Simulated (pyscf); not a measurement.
Thermochemistry of product channels of H₂Al–AsH₂ (SMILES [AlH2][AsH2]) + H• (SMILES [H]) on the doublet surface, in eV, from ωB97M-D3(BJ)/def2-TZVP energies (ideal gas, 1 atm, RRHO with modes under 100 cm⁻¹ raised to 100, one conformer, R ln 2 for rigid chiral ones). PySCF, gas phase, ωB97X-D3(BJ)/def2-SVP geometries.

```json
[
 {"products": "AsH (SMILES [AsH]) [triplet] + AlH₂• (SMILES [AlH2]) + H₂ (SMILES [H][H])", "ΔE": "+1.46", "ΔH(298 K)": "+1.43", "ΔG(900 K)": "+0.11", "ΔG(1200 K)": "-0.30"},
 {"products": "AsH₂• (SMILES [AsH2]) + AlH (SMILES [AlH]) [singlet] + H₂ (SMILES [H][H])", "ΔE": "+0.40", "ΔH(298 K)": "+0.39", "ΔG(900 K)": "-0.84", "ΔG(1200 K)": "-1.21"},
 {"products": "[HAl–AsH₂]• (SMILES [AlH][AsH2]) + H₂ (SMILES [H][H])", "ΔE": "-0.92", "ΔH(298 K)": "-0.84", "ΔG(900 K)": "-1.02", "ΔG(1200 K)": "-1.07"},
 {"products": "AsH₂• (SMILES [AsH2]) + AlH₃ (SMILES [AlH3])", "ΔE": "-0.90", "ΔH(298 K)": "-0.85", "ΔG(900 K)": "-1.01", "ΔG(1200 K)": "-1.01"},
 {"products": "AsH₃ (SMILES [AsH3]) + AlH₂• (SMILES [AlH2])", "ΔE": "-0.42", "ΔH(298 K)": "-0.33", "ΔG(900 K)": "-0.51", "ΔG(1200 K)": "-0.52"},
 {"products": "H₂Al–AsH• (SMILES [AlH2][AsH]) + H₂ (SMILES [H][H])", "ΔE": "-1.30", "ΔH(298 K)": "-1.25", "ΔG(900 K)": "-1.43", "ΔG(1200 K)": "-1.47"}
]
```

The channel to AsH [triplet] + AlH₂• + H₂ turns favourable between 298 and 1200 K (ΔG from +0.98 eV to -0.30 eV).

These are energies of the channels, which say nothing of barriers. Elements up to Kr have no core potential and no relativistic terms here.
